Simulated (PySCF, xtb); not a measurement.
(Z)-pent-2-enenitrile (C5H7N), SMILES CC/C=C\C#N.

GFN2-xTB (xtb) at its own geometry gives an orbital gap of 4.06 eV and a dipole moment of 4.08 D.

The structure is a stationary point at B3LYP-D3(BJ)/def2-SVP. The values are those of a single conformer.

Question: What does PySCF with PBE/def2-TZVP give? (Estimate from the structure and the level; the computed values follow.)

Answer: gap 4.45 eV (levels -6.82 and -2.37 eV), dipole 4.20 D.
